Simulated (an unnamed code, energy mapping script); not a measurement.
# CsGdS2: exchange couplings from total energies, part 3 of 3

Aim: the exchange couplings of CsGdS2 from the energies of a few collinear orders, and the ordering temperature that they give.

PBE with U = 6 eV on Gd f, ortho-atomic projectors; plane waves, U on orthogonalised atomic orbitals unless named otherwise, collinear spin, no spin–orbit coupling.

So far. Step 8 (Order 5: parallel, cell C of 12 atoms): The run ends ferromagnetic. For each magnetic atom its energy differs from the parallel run of the first cell by -0.04 meV, an error that one common reference would have brought in. Step 9 (Uncompensated ++− start in cell C (12 atoms)): The run ends ferrimagnetic, 0.13 meV a magnetic atom below the parallel order of its cell.

## Step 10: Run 7 (parallel; cell D, 16 atoms)

A new cell needs its own zero of energy.

File input.yaml:

```yaml
crystal:
  lattice:
    - [4.11724, 0.0, 0.0]
    - [-2.05862, 1.188544811, 8.0136]
    - [0.0, -14.262537732, 0.0]
  atoms:
    - { symbol: Cs, position: [0.5, 0.0, 0.75] }
    - { symbol: Cs, position: [0.0, 0.0, 0.5] }
    - { symbol: Cs, position: [0.5, 0.0, 0.25] }
    - { symbol: Cs, position: [0.0, 0.0, 0.0] }
    - { symbol: Gd, position: [0.25, 0.5, 0.875], spin: 7.0 }
    - { symbol: Gd, position: [0.75, 0.5, 0.625], spin: 7.0 }
    - { symbol: Gd, position: [0.25, 0.5, 0.375], spin: 7.0 }
    - { symbol: Gd, position: [0.75, 0.5, 0.125], spin: 7.0 }
    - { symbol: S, position: [0.8504, 0.7008, 0.8084] }
    - { symbol: S, position: [0.3504, 0.7008, 0.5584] }
    - { symbol: S, position: [0.8504, 0.7008, 0.3084] }
    - { symbol: S, position: [0.3504, 0.7008, 0.0584] }
    - { symbol: S, position: [0.6496, 0.2992, 0.9416] }
    - { symbol: S, position: [0.1496, 0.2992, 0.6916] }
    - { symbol: S, position: [0.6496, 0.2992, 0.4416] }
    - { symbol: S, position: [0.1496, 0.2992, 0.1916] }
magnetization:
  spin_polarized: true
kpoints:
  mp_grid: { grid: [7, 7, 2] }
hamiltonian:
  xc: pbe
  hubbard:
    sites:
      - { species: Gd, l: f, u_eff: 6.0 }
      - { site: 4, l: f, u_eff: 6.0, starting_ns: [{ spin: up, occupation_matrix: gd2_major }, { spin: down, occupation_matrix: gd2_minor }] }
      - { site: 5, l: f, u_eff: 6.0, starting_ns: [{ spin: up, occupation_matrix: gd2_major }, { spin: down, occupation_matrix: gd2_minor }] }
      - { site: 6, l: f, u_eff: 6.0, starting_ns: [{ spin: up, occupation_matrix: gd2_major }, { spin: down, occupation_matrix: gd2_minor }] }
      - { site: 7, l: f, u_eff: 6.0, starting_ns: [{ spin: up, occupation_matrix: gd2_major }, { spin: down, occupation_matrix: gd2_minor }] }
    projectors: ortho-atomic
    occupation_matrices:
      gd2_major:
        matrix:
          - [0.999, 0.0, 0.0, 0.0, 0.0, 0.0, 0.0]
          - [0.0, 0.999, 0.0, 0.0, 0.0, 0.0, 0.0]
          - [0.0, 0.0, 0.999, 0.0, 0.0, 0.0, 0.0]
          - [0.0, 0.0, 0.0, 0.999, 0.0, 0.0, 0.0]
          - [0.0, 0.0, 0.0, 0.0, 0.999, 0.0, 0.0]
          - [0.0, 0.0, 0.0, 0.0, 0.0, 0.999, 0.0]
          - [0.0, 0.0, 0.0, 0.0, 0.0, 0.0, 0.999]
      gd2_minor:
        matrix:
          - [0.005, 0.0, 0.0, 0.0, 0.0, 0.0, 0.004]
          - [0.0, 0.003, 0.0, 0.0, -0.002, 0.0, 0.0]
          - [0.0, 0.0, 0.003, -0.002, 0.0, 0.0, 0.0]
          - [0.0, 0.0, -0.002, 0.008, 0.0, 0.0, 0.0]
          - [0.0, -0.002, 0.0, 0.0, 0.008, 0.0, 0.0]
          - [0.0, 0.0, 0.0, 0.0, 0.0, 0.003, 0.0]
          - [0.004, 0.0, 0.0, 0.0, 0.0, 0.0, 0.006]
scf:
  occupations: { method: fermi_dirac, width: 0.05 }
output:
  eigenvalues: true
```

Command:

```sh
$ dft run input.yaml --threads 4 --pin off --max-ram 8192MiB --backend cpu --events-out ev --progress --plain --runs-dir out
```

Numbers of over 12 decimals in the logs are rounded to 6 here.

What it wrote:

```text
[...]
Crystal: 16 atoms, lattice volume = 470.577 Å³
Basis set: ecut = 420 eV, 9147 PW (Γ)
Bands: 111, of which v1, the nominal top of the filled ones, is band 78 counted from 1 (77 counted from 0)
Symmetry: 16 space group operations
[...]
k-points: 32 of 98
[...]
Starting moments: Σ|m| = 28 μB on 4 of 16 sites
[...]
k-point 0 ↑: bands = [... 74 lower, 5.0472, 5.3531, 5.3531, 5.5105, 5.5105, 5.5337, 5.5617, 5.5617, ... 29 higher]
  k-point 1 ↑: bands = [... 74 lower, 5.3086, 5.3086, 5.4074, 5.4074, 5.5190, 5.5190, 5.5470, 5.5470, ... 29 higher]
  k-point 2 ↑: bands = [... 74 lower, 5.1982, 5.3636, 5.3636, 5.3844, 5.4711, 5.4968, 5.5229, 5.5437, ... 29 higher]
  k-point 31 ↓: bands = [... 74 lower, 10.7729, 10.7922, 10.7975, 10.8028, 10.8033, 10.8142, 10.8334, 10.8421, ... 29 higher]
Occupation matrices written to <dir>
[key lines of the parts left out:]
SCF converged after 12 iterations
Magnetization: 28.0000 μB (92.0000 up, 64.0000 down)
Free energy (F): -67256.477284 eV
Fermi energy:    7.748979 eV
```

The job ended after 85 s (4 threads of Arm Neoverse V2, shared host; peak memory 3.5 GiB; 5.5 min of CPU time).

The run ends ferromagnetic. For each magnetic atom its energy differs from the parallel run of the first cell by 0.00 meV, an error that one common reference would have brought in.

## Step 11: Order 8: compensated ++−−, cell D of 16 atoms

This order reverses 2 of the 6 neighbours at 4.12 Å, 4 of the 6 neighbours at 7.13 Å and 4 of the 6 neighbours at 8.23 Å, counted for an average magnetic atom.

input.yaml: that of step 10 with these lines changed.

```diff
@@ -12,4 +12,4 @@
     - { symbol: Gd, position: [0.75, 0.5, 0.625], spin: 7.0 }
-    - { symbol: Gd, position: [0.25, 0.5, 0.375], spin: 7.0 }
-    - { symbol: Gd, position: [0.75, 0.5, 0.125], spin: 7.0 }
+    - { symbol: Gd, position: [0.25, 0.5, 0.375], spin: -7.0 }
+    - { symbol: Gd, position: [0.75, 0.5, 0.125], spin: -7.0 }
     - { symbol: S, position: [0.8504, 0.7008, 0.8084] }
@@ -33,4 +33,4 @@
       - { site: 5, l: f, u_eff: 6.0, starting_ns: [{ spin: up, occupation_matrix: gd2_major }, { spin: down, occupation_matrix: gd2_minor }] }
-      - { site: 6, l: f, u_eff: 6.0, starting_ns: [{ spin: up, occupation_matrix: gd2_major }, { spin: down, occupation_matrix: gd2_minor }] }
-      - { site: 7, l: f, u_eff: 6.0, starting_ns: [{ spin: up, occupation_matrix: gd2_major }, { spin: down, occupation_matrix: gd2_minor }] }
+      - { site: 6, l: f, u_eff: 6.0, starting_ns: [{ spin: up, occupation_matrix: gd2_minor }, { spin: down, occupation_matrix: gd2_major }] }
+      - { site: 7, l: f, u_eff: 6.0, starting_ns: [{ spin: up, occupation_matrix: gd2_minor }, { spin: down, occupation_matrix: gd2_major }] }
     projectors: ortho-atomic
```

What it wrote:

```text
[...]
Crystal: 16 atoms, lattice volume = 470.577 Å³
Basis set: ecut = 420 eV, 9147 PW (Γ)
Bands: 111, of which v1, the nominal top of the filled ones, is band 78 counted from 1 (77 counted from 0)
Symmetry: 4 space group operations
[...]
k-points: 32 of 98
[...]
Starting moments: Σ|m| = 28 μB on 4 of 16 sites
[...]
k-point 0 ↑: bands = [... 74 lower, 6.3408, 6.6552, 6.7757, 6.7806, 9.1238, 9.5142, 9.7663, 9.9290, ... 29 higher]
  k-point 1 ↑: bands = [... 74 lower, 6.5075, 6.5745, 6.5920, 6.6714, 9.1361, 9.4356, 9.8836, 10.1384, ... 29 higher]
  k-point 2 ↑: bands = [... 74 lower, 6.4621, 6.5437, 6.7525, 6.7577, 9.0373, 9.4554, 9.7239, 9.9943, ... 29 higher]
  k-point 31 ↓: bands = [... 74 lower, 6.0181, 6.0422, 6.0532, 6.0890, 9.2740, 9.3857, 9.6007, 9.7476, ... 29 higher]
Occupation matrices written to <dir>
[key lines of the parts left out:]
SCF converged after 12 iterations
Magnetization: 0.0000 μB (78.0000 up, 78.0000 down)
Free energy (F): -67256.477756 eV
Fermi energy:    7.780628 eV
```

The job ended after 45 s (4 threads; peak memory 3.2 GiB).

The run ends antiferromagnetic, 0.12 meV a magnetic atom below the parallel order of its cell.

## Step 12: The fit

Each energy difference is a sum of couplings weighted by the pairs that the order reverses. A few near shells are fitted to the differences by least squares. Energies are those extrapolated to zero occupation width, not the free energies F.

Energies from the parallel order of the same cell:

```
                      order  atoms  energy (meV a magnetic atom)  moments (μB)  moments kept as typed  opposed neighbours at 4.12, 7.13, 8.23 Å
         parallel in cell A      8                          0.00          7.00                    yes                                   0, 0, 0
   compensated +− in cell A      8                         -0.16          7.01                    yes                                   4, 4, 0
         parallel in cell B     12                          0.00          7.00                    yes                                   0, 0, 0
uncompensated ++− in cell B     12                         -0.14          7.01                    yes                                   4, 0, 4
         parallel in cell C     12                          0.00          7.00                    yes                                   0, 0, 0
uncompensated ++− in cell C     12                         -0.13          7.01                    yes                             2.67, 4, 2.67
         parallel in cell D     16                          0.00          7.00                    yes                                   0, 0, 0
 compensated ++−− in cell D     16                         -0.12          7.01                    yes                                   2, 4, 4
```

Couplings from the energies, with E = −Σ J e·e over ordered pairs:

```
 pair  distance (Å)  neighbours   J (meV)
Gd–Gd          4.12           6   -0.0156
Gd–Gd          7.13           6  -0.00422
Gd–Gd          8.23           6  -0.00240
```

These orders cannot tell some unfitted shells from fitted ones: the value at 4.12 Å holds J(4.12) + 0.61 J(8.36) + 0.94 J(9.32), the value at 7.13 Å holds J(7.13) − 0.11 J(8.36) + 0.56 J(9.32) and the value at 8.23 Å holds J(8.23) + 0.06 J(8.36) − 0.28 J(9.32); other unfitted shells add to the values wholly or in part. No temperature is drawn.

The script's first fit left out a shell that the energies need; these couplings were computed anew from the same energies.

Limits of this fit: the energies lie within 0.5 meV, near the precision of the runs.

## Step 13: Summary of results

```
lowest order tried                                              : compensated +− in cell A
largest fitted value (a combination of shells), Gd–Gd at 4.12 Å : -0.0156 meV
```

**Reading.** Of the orders tried, CsGdS2 prefers the order “compensated +− in cell A” under PBE+U (6 eV), with 4 of 6 neighbours at 4.12 Å, 4 of 6 neighbours at 7.13 Å and 0 of 6 neighbours at 8.23 Å opposed. The margin is only 0.16 meV a magnetic atom, within reach of the numerical errors of such runs. The next opposed order lies only 0.02 meV higher, so the two are not resolved. How the layers stack magnetically is not fixed by these couplings. All orders lie within 0.16 meV a magnetic atom, near the precision of such runs, so the fitted couplings are only known to be small. The largest fitted value is -0.016 meV, at 4.12 Å. It is a combination of shells that these orders cannot split, so neither its size nor its sign can be laid on that pair alone. The orders also reverse pairs at 8.36 and 9.32 Å, which are not fitted, so the fitted values hold their part too. The 4 differences hold only 3 independent equations for a pair model, so the fit of 3 couplings has none to spare and its small miss tests the pair form alone. Moments change by under 0.1 % against the parallel run of the same cell, so their size stays put. With a near shell that the orders cannot separate, no temperature is given.

[Logs and program files are shortened in this print: banners, set-up blocks, solver, clock and traceback lines can be left out without a mark of their own.]

[Logs are printed without paths, hosts, clocks, repeated set-up lines and the standing remarks that a program may print on its own settings, such as how far it seeks lower states.]

[Hosts, paths, dates, database ids (printed as entryN), source tags and the programs' standing remarks are cut or masked in the printed files.]

[Where a cell is said to come from a database of computed structures, the database is the Materials Project.]
